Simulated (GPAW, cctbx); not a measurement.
# Li2Pt: the scripts behind a bonding study

Short scripts, each with its output. The structure was built from the AlB2 structure type, with a starting volume within about 10 % of a database entry's, and then relaxed; it need not be the stable form.

## 1. Relax the structure

```text
cell
1.0
     3.568007432    0.000000000    0.000000000
    -1.784003716    3.089985077    0.000000000
     0.000000000    0.000000000    3.924226558
Pt Li
1 2
Direct
0.000000000 0.000000000 0.000000000
0.333333333 0.666666667 0.500000000
0.666666667 0.333333333 0.500000000
```

```python
from ase.constraints import FixSymmetry
from ase.filters import FrechetCellFilter
from ase.io import read, write
from ase.optimize import BFGS
from ase.parallel import parprint
from gpaw import GPAW, PW, FermiDirac

atoms = read("start.vasp")
atoms.set_constraint(FixSymmetry(atoms))
atoms.calc = GPAW(mode=PW(670), xc="PBE", kpts={"size": (6, 6, 5), "gamma": True},
                 occupations=FermiDirac(0.1), maxiter=120, symmetry={"tolerance": 1e-5}, txt="relax.txt")
BFGS(FrechetCellFilter(atoms), maxstep=0.15).run(fmax=0.03, steps=40)
parprint("cell  %.4f %.4f %.4f  %.2f %.2f %.2f" % tuple(atoms.cell.cellpar()))
parprint("volume %.3f A^3, largest force %.3f eV/A, largest stress %.2f GPa" % (atoms.get_volume(), abs(atoms.get_forces()).max(), 160.218 * abs(atoms.get_stress()).max()))
atoms.set_constraint()
write("relaxed.vasp", atoms, direct=True)
```

```console
$ OMP_NUM_THREADS=1 gpaw python run.py > gpaw.log
```

```text
      Step        Energy          fmax
BFGS:    0      -10.128531        1.724243
BFGS:    1      -10.172268        1.700077
BFGS:    2      -10.438333        1.648328
BFGS:    3      -10.717817        1.516133
BFGS:    4      -10.977368        1.242041
BFGS:    5      -11.202265        0.937690
BFGS:    6      -11.383930        0.589347
BFGS:    7      -11.523981        0.526228
BFGS:    8      -11.608400        0.371912
BFGS:    9      -11.627004        0.289714
BFGS:   10      -11.642312        0.047445
BFGS:   11      -11.642529        0.003040
cell  4.1660 4.1660 2.7530  90.00 90.00 120.00
volume 41.379 A^3, largest force 0.000 eV/A, largest stress 0.04 GPa
```

Time: 3.2 min on 1 core of Intel(R) Xeon(R) Processor @ 2.80GHz (Skylake/Cascade Lake) (shared host), peak memory 0.27 GiB.

## 2. Build the all-electron density and subtract free atoms

```text
cell
1.0
     0.000000000    0.000000000    2.753010910
     4.166013160    0.000000000    0.000000000
    -2.083006580    3.607873230    0.000000000
Pt Li
1 2
Direct
0.000000000 0.000000000 0.000000000
0.500000000 0.333333330 0.666666670
0.500000000 0.666666670 0.333333330
```

```python
import numpy as np
from ase.io import read
from ase.units import Bohr
from gpaw import GPAW, PW, FermiDirac
from gpaw.calculator import GPAW as OldGPAW
from gpaw.mpi import serial_comm, world
from scipy.special import erfc
from scipy.spatial import cKDTree

atoms = read("cell.vasp")
atoms.calc = GPAW(mode=PW(550), xc="PBE", kpts={"size": (8, 7, 7), "gamma": True},
                 occupations=FermiDirac(0.1), maxiter=120, symmetry={"tolerance": 1e-5}, txt="scf.txt")
atoms.get_potential_energy()
rho = atoms.calc.get_all_electron_density(gridrefinement=2)
moments = atoms.get_magnetic_moments() if atoms.calc.get_number_of_spins() == 2 else np.zeros(len(atoms))
total = atoms.get_magnetic_moment() if moments.any() else 0.0
if world.rank == 0:
    free = OldGPAW(mode=PW(550), xc="PBE", txt=None, communicator=serial_comm)
    neutral = atoms.copy()
    neutral.set_initial_magnetic_moments(None)
    free.initialize(neutral)
    free.set_positions(neutral)
    drho = rho - free.get_all_electron_density(gridrefinement=2)
    # GPAW starts from confined atoms: exchange their smooth part for that of the datasets' free atoms
    h = np.stack(np.meshgrid(*[np.fft.fftfreq(n, 1 / n) for n in drho.shape], indexing="ij"), -1)
    gabs = np.linalg.norm(h @ atoms.cell.reciprocal(), axis=-1)
    tails = np.fft.fftn(free.get_pseudo_density(gridrefinement=2))
    g, form, v0 = np.linspace(0, gabs.max(), 1500), {}, 0
    for e in set(atoms.symbols):
        idx = atoms.symbols.search(e)
        d = free.setups[idx[0]].data
        r, w = d.rgd.r_g * Bohr, d.rgd.r_g**2 * d.rgd.dr_g
        j0 = np.sinc(2 * g[:, None] * r)
        smooth = sum(f * p**2 for f, p in zip(d.f_j, d.phit_jg)) + np.sqrt(4 * np.pi) * d.nct_g
        full = sum(f * p**2 for f, p in zip(d.f_j, d.phi_jg)) + np.sqrt(4 * np.pi) * d.nc_g
        phase = sum(np.exp(-2j * np.pi * h @ s) for s in atoms.get_scaled_positions()[idx])
        tails -= np.interp(gabs, g, j0 @ (smooth * w)) * phase * drho.size / atoms.get_volume()
        form[e] = j0 @ (full * w)
        v0 += 2 * np.pi / 3 * 14.3996 * (full * w * r**2).sum() * len(idx)  # V A^3
    tails *= 0.5 * erfc((gabs - 1.8) / 0.25)  # the tails differ at long wavelengths alone
    drho += np.fft.ifftn(tails).real  # crystal minus superposed spherical free atoms
    np.save("drho.npy", drho)
    dv = atoms.get_volume() / drho.size
    print("grid", drho.shape, " electrons %.3f" % (rho.sum() * dv), " moved by bonding %.3f e" % (abs(drho).sum() * dv / 2))
    pts = np.indices(drho.shape).reshape(3, -1).T / drho.shape @ atoms.cell
    shifts = (np.indices((3, 3, 3)).reshape(3, -1).T - 1) @ atoms.cell
    images = (atoms.positions[None] + shifts[:, None]).reshape(-1, 3)
    dist, idx = cKDTree(images).query(pts, k=4)
    out = drho.ravel()[dist[:, 0] > 0.5]
    print("deformation density beyond 0.5 A of the nuclei: max %.3f, min %.3f e/A^3" % (out.max(), out.min()))
    tie = dist < dist[:, :1] + 1e-4
    q = -np.bincount((idx % len(atoms))[tie], (drho.ravel()[:, None] / tie.sum(1, keepdims=True) * tie)[tie], len(atoms)) * dv
    print("atom        x       y       z   Voronoi charge  moment")
    for a, s, c, m in zip(atoms, atoms.get_scaled_positions(), q, moments):
        print("%-2s%-3d %7.4f %7.4f %7.4f %10.3f %10.2f" % (a.symbol, a.index + 1, *s, c, m))
    np.savez("free.npz", g=g, **form)
    print("mean inner potential of superposed free atoms %.3f V" % (v0 / atoms.get_volume()))
    print("total magnetic moment %.3f muB" % total)
```

```console
$ OMP_NUM_THREADS=1 gpaw python run.py > gpaw.log
```

```text
grid (30, 48, 48)  electrons 84.000  moved by bonding 0.336 e
deformation density beyond 0.5 A of the nuclei: max 0.058, min -0.240 e/A^3
atom        x       y       z   Voronoi charge  moment
Pt1    0.0000  0.0000  0.0000      0.025       0.00
Li2    0.5000  0.3333  0.6667     -0.013       0.00
Li3    0.5000  0.6667  0.3333     -0.013       0.00
mean inner potential of superposed free atoms 20.354 V
total magnetic moment 0.000 muB
```

Time: 44 s.

## 3. Fourier-transform the difference

```python
from cctbx import adptbx, crystal, miller, xray
from cctbx.eltbx import tiny_pse
import numpy as np

cs = crystal.symmetry(unit_cell=(4.166, 4.166, 2.753, 90, 90, 120), space_group_symbol='Hall: -P 6 2')  # P6/mmm
atoms = [  # label, site, U (iso, or U11 U22 U33 U12 U13 U23 in A^2), occupancy
    ("Pt1", (0, 0, 0), 0.0000, 1),
    ("Li1", (1/3, 2/3, 0.5), 0.0000, 1),
]
xs = xray.structure(crystal_symmetry=cs)
for label, site, u, occ in atoms:
    u = adptbx.u_cif_as_u_star(cs.unit_cell(), u) if isinstance(u, tuple) else u
    xs.add_scatterer(xray.scatterer(label, site=site, u=u, occupancy=occ))
xs.scattering_type_registry(table="wk1995")
drho = np.load("drho.npy")
T = np.array([[0, 1, 0], [0, 0, 1], [1, 0, 0]])  # conventional axes in terms of the primitive ones
dF = np.fft.ifftn(drho) * 41.37899  # electrons a conventional cell, indexed by primitive hkl
ms = miller.build_set(cs, anomalous_flag=False, d_min=0.9).sort("resolution")
iam = ms.structure_factors_from_scatterers(xs, algorithm="direct").f_calc()
p1 = xs.expand_to_p1()
z = np.array([tiny_pse.table(sc.scattering_type).atomic_number() for sc in p1.scatterers()])
x = np.array(p1.sites_frac())
free = np.load("free.npz")
print("static structure factors of the conventional cell: F in electrons, V (Mott-Bethe) in volts")
print("   h  k  l      d  |F| table  |F| free   |F| DFT   change   |V| free  |V| DFT  change %")
for h, d, table in list(zip(ms.indices(), ms.d_spacings().data(), iam.data()))[:16]:
    df = dF[tuple(np.rint(np.linalg.solve(T, h)).astype(int))]
    phase = np.exp(2j * np.pi * x @ h)
    f = sum(np.interp(1 / d, free["g"], free[sc.scattering_type]) * p for sc, p in zip(p1.scatterers(), phase))
    fz = (z * phase).sum()
    c = 14.3996 * d * d / (np.pi * cs.unit_cell().volume())
    v0, v1 = abs(fz - f) * c, abs(fz - f - df) * c
    print("%4d%3d%3d %7.4f %9.3f %9.3f %9.3f %8.3f %9.3f %8.3f %8s" % (h + (d, abs(table), abs(f), abs(f + df), abs(f + df) - abs(f), v0, v1, "%.1f" % (100 * (v1 / v0 - 1)) if v0 > 0.02 else "-")))
```

```console
$ python run.py
```

```text
static structure factors of the conventional cell: F in electrons, V (Mott-Bethe) in volts
   h  k  l      d  |F| table  |F| free   |F| DFT   change   |V| free  |V| DFT  change %
   1  0  0  3.6079    69.291    69.234    69.185   -0.049     8.314    8.384      0.8
   0  0  1  2.7530    64.189    64.157    63.972   -0.185     6.585    6.740      2.4
   1  0  1  2.1886    65.682    65.632    65.471   -0.161     8.154    8.240      1.0
   1  1  0  2.0830    66.398    66.335    66.098   -0.237     8.490    8.604      1.3
   2  0  0  1.8039    58.712    58.654    58.488   -0.166     5.892    5.952      1.0
   1  1  1  1.6611    55.515    55.460    55.396   -0.064     5.055    5.075      0.4
   2  0  1  1.5089    57.833    57.753    57.725   -0.028     5.862    5.870      0.1
   0  0  2  1.3765    56.971    56.895    56.948    0.053     5.689    5.678     -0.2
   2  1  0  1.3636    52.675    52.632    52.597   -0.036     4.607    4.615      0.2
   1  0  2  1.2861    51.310    51.284    51.331    0.047     4.345    4.336     -0.2
   2  1  1  1.2220    52.594    52.560    52.564    0.004     4.704    4.703     -0.0
   3  0  0  1.2026    53.412    53.371    53.360   -0.011     4.907    4.909      0.0
   1  1  2  1.1484    52.160    52.131    52.178    0.047     4.656    4.649     -0.1
   3  0  1  1.1021    46.467    46.496    46.502    0.005     3.431    3.430     -0.0
   2  0  2  1.0943    47.436    47.455    47.490    0.035     3.654    3.649     -0.1
   2  2  0  1.0415    49.467    49.457    49.463    0.006     4.151    4.150     -0.0
```

Time: 1.3 s.

[Outputs are excerpts: Python notices, other lines and further rows are left out; steps that failed or that the build refused (PBEsol, TPSS) are not shown.]

[Logs are printed without paths, hosts, clocks, repeated set-up lines and the standing remarks that a program may print on its own settings, such as how far it seeks lower states.]
